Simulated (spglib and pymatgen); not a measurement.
Eu2BrO2 in C2/m

Space group C2/m (No. 12); a = 12.8368 Å, b = 3.9904 Å, c = 9.6622 Å, α = 90.00°, β = 122.80°, γ = 90.00°

```tsv
atom	site	symmetry	x	y	z
Eu	4i	m	0.3396	0.0000	0.4450
Eu	4i	m	0.0443	0.0000	0.8024
Br	4i	m	0.1705	0.5000	0.1235
O	4i	m	0.1475	0.0000	0.4252
O	4i	m	0.4498	0.0000	0.3148
```

Q: Do the factor-group analysis of the Γ-point phonons.

A: Point group 2/m, 10 atoms in the primitive cell, 30 modes. Γ = 10Ag + 5Bg + 5Au + 10Bu. Acoustic: Au + 2Bu. IR active: 4Au + 8Bu. Raman active: 10Ag + 5Bg. Silent: none. (Labels as in phonopy's character tables, standard setting.)

The structure is the DFT-relaxed one (GGA, GGA+U or r2SCAN) of Materials Project entry mp-605786. Analysis: spglib and pymatgen, 0.01 Å.
